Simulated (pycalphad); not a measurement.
All values are pycalphad results on the COST 507 light-alloy database (1999) (1 atm), not direct measurements. These are 1990s assessments: newer ones move some temperatures and phases. Amounts are mole fractions of atoms. Kinetics are ignored, which matters at the lower temperatures.

Task: Give the equilibrium state of Ta-22.48Ti (wt.%) at 2400 K.

Result: liquid, fraction 0.530, with 28.4 Ti wt.%; bcc, fraction 0.470, with 17.0 Ti wt.%.

Task: Give the equilibrium state of Ta-22.48Ti (wt.%) at 700 K.

Result: bcc, fraction 0.578, with 5.8 Ti wt.%; hcp, fraction 0.422, with 92.9 Ti wt.%.
